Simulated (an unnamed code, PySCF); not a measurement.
Gas-phase reaction in SMILES: CC#CC → C1[C@H]2C[C@@H]12
Geometries: B3LYP-D3(BJ)/def2-TZVP minima from the unnamed code.

Wanted: isomerisation energy (enthalpy at 298 K, with B3LYP-D3(BJ) rigid-rotor harmonic-oscillator terms from PySCF), in kcal/mol. Cores are frozen in the correlated levels unless marked. No spin-orbit coupling. Non-relativistic. CBS(X,Y): correlation extrapolated as X^-3; Hartree-Fock from the larger set. The bracket is a focal-point correction in the basis named.

```tsv
level	program	isomerisation energy (kcal/mol)
HF/cc-pVTZ	unnamed code	25.3
HF/def2-TZVPD	PySCF	25.7
HF-D4/def2-TZVPD	PySCF + dftd4	23.3
RI-HF/aug-cc-pVQZ	unnamed code	25.4
r2SCAN-D3(BJ)/def2-TZVPD	unnamed code + dftd3	14.6
B3LYP-D3(BJ)/def2-TZVPD	unnamed code + dftd3	21.6
PBE0/def2-SVP	unnamed code	8.8
```

Q: Estimate the value at RI-MP2/CBS(cc-pVTZ,cc-pVQZ)+[CCSD(T)-MP2]/cc-pVTZ as computed with the unnamed code.

A: 18.2 kcal/mol, so PBE0/def2-SVP differs from it by -9.4 kcal/mol.
